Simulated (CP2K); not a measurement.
How far to go with shifted k-point meshes: LiH (I4mm, 2 atoms in the cell)

```xyz
2
Lattice="2.8994 0.0000 0.0000 1.4497 2.5110 0.0000 1.4497 0.8370 2.3674" Properties=species:S:1:pos:R:3 pbc="T T T"
Li     0.0354     0.0204    -0.0289
H      2.8994     1.6740     1.1837
```

Method: PBE, GPW, DZVP-MOLOPT-SR-GTH basis, GTH-PBE potentials (GTH_POTENTIALS) run with CP2K.

Base settings: CUTOFF = 450 Ry; REL_CUTOFF = 50 Ry; SMEAR/METHOD = FERMI_DIRAC; ELECTRONIC_TEMPERATURE = 580.23 K; KPOINTS/SCHEME = MONKHORST-PACK 5 5 5; XC_FUNCTIONAL = PBE; Li/BASIS_SET = DZVP-MOLOPT-SR-GTH-q3; Li/POTENTIAL = GTH-PBE-q3; H/BASIS_SET = DZVP-MOLOPT-SR-GTH-q1; H/POTENTIAL = GTH-PBE-q1.

Shifted meshes do not hold Γ, so a gap read on them misses any band edge there.

Only quantities that move along the ladder and can be compared are tabulated.

The starting cell has typed, rounded lattice constants, without a prior relaxation at this level. Its lattice was rescaled by up to half a per cent. One atom was moved a little off its site on purpose. Values carry the incompleteness of an atom-centred basis. In the base run, with a pressure of about -3 GPa the cell is away from its equilibrium volume at this level.

| KPOINTS/SCHEME | free energy less the last step's (meV/atom) | pressure (GPa) | largest difference of a force vector from the last step's (eV/Å) | gap on the mesh (eV) |
|---|---|---|---|---|
| MONKHORST-PACK 2 2 2 | -92.08 | -5.09 | 0.045 | 7.563 |
| MACDONALD 3 3 3 0.1666666667 0.1666666667 0.1666666667 | -17.56 | -3.77 | 0.012 | 5.553 |
| MONKHORST-PACK 4 4 4 | -5.43 | -3.37 | 0.005 | 4.958 |
| MACDONALD 5 5 5 0.1 0.1 0.1 | -2.06 | -3.30 | 0.003 | 4.256 |
| MONKHORST-PACK 6 6 6 | -0.85 | -3.25 | 0.001 | 3.830 |
| MACDONALD 7 7 7 0.07142857143 0.07142857143 0.07142857143 | -0.35 | -3.22 | 0.001 | 3.549 |
| MONKHORST-PACK 8 8 8 | -0.15 | -3.21 | 0.000 | 3.348 |
| MACDONALD 9 9 9 0.05555555556 0.05555555556 0.05555555556 | -0.07 | -3.21 | 0.000 | 3.200 |
| MONKHORST-PACK 10 10 10 | -0.03 | -3.21 | 0.000 | 3.089 |
| MONKHORST-PACK 12 12 12 | 0.00 | -3.21 | 0.000 | 2.940 |
| MACDONALD 13 13 13 0.03846153846 0.03846153846 0.03846153846 | 0.00 | -3.21 | 0.000 | 2.888 |

Coarsest KPOINTS/SCHEME that holds the pressure within 1 GPa of the last step, with all finer ones: MACDONALD 3 3 3 0.1666666667 0.1666666667 0.1666666667; the step before is off by 1.9 GPa.

Coarsest KPOINTS/SCHEME that holds the forces within 0.02 eV/Å of the last step, with all finer ones: MACDONALD 3 3 3 0.1666666667 0.1666666667 0.1666666667; the step before is off by 0.045 eV/Å.
